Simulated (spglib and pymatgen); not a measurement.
An unreduced description of a crystal follows.

```xyz
15
Lattice="-0.3238 -9.1234 6.5312 5.1539 -3.5655 1.7657 3.0456 -3.7289 7.9238" Properties=species:S:1:pos:R:3 pbc="T T T"
Mo     1.8429    -8.5153     7.1715
Mo     4.7596    -6.1320     7.4531
Mo     3.9222    -7.9303     5.6351
Mo     4.3265    -8.6384     8.1994
Mo     2.2759    -6.0089     6.4252
Mo     2.6802    -6.7169     8.9895
S      3.0052    -4.4370     8.1781
S      4.2731    -5.4605     5.1320
S      6.6428   -13.9391    14.3703
S      2.3294    -9.1867     9.4926
S      5.5715   -10.2852     9.7776
S      1.0310    -4.3620     4.8470
S      4.6885   -11.4831    12.8277
S      4.9595    -6.8930     9.7206
Sm     3.1393   -11.8853    10.5779
```

**Question.** Determine the space group and list the independent atoms.

**Answer.** Trigonal, point group -3, Pearson symbol hR15; the primitive cell holds 15 atoms. Sites, in one of the equivalent choices of origin:

Space group R-3, hexagonal axes (No. 148); a = b = 9.1436 Å, c = 11.4334 Å, α = β = 90.00°, γ = 120.00°

```csv
atom,site,symmetry,x,y,z
Sm,3a,-3.,0.0000,0.0000,0.0000
Mo,18f,1,0.1584,0.1751,0.4032
S,18f,1,0.0434,0.3330,0.0827
S,6c,3.,0.0000,0.0000,0.2415
```

Coordinates from mp-978640 of the Materials Project (computed, not measured). By spglib and pymatgen, symprec 0.01 Å.
